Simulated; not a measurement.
Space group I4/mmm (No. 139); a = 3.2022 Å, b = 3.2022 Å, c = 7.0403 Å, α = 90.00°, β = 90.00°, γ = 90.00°

| atom | site | symmetry | x | y | z |
|---|---|---|---|---|---|
| Co | 2a | 4/mmm | 0.0000 | 0.0000 | 0.0000 |
| Si | 4e | 4mm | 0.0000 | 0.0000 | 0.3345 |

Problem. Generate every atomic position in the conventional cell.

Solution. 6 atoms, in fractional coordinates:

```tsv
atom	x	y	z
Co	0.0000	0.0000	0.0000
Co	0.5000	0.5000	0.5000
Si	0.0000	0.0000	0.3345
Si	0.0000	0.0000	0.6655
Si	0.5000	0.5000	0.1655
Si	0.5000	0.5000	0.8345
```

The structure was relaxed: PBE, not spin-polarised, no dispersion term. The cell is a decorated prototype, which may or may not be a known phase. (spglib and pymatgen; tolerance 0.01 Å.)
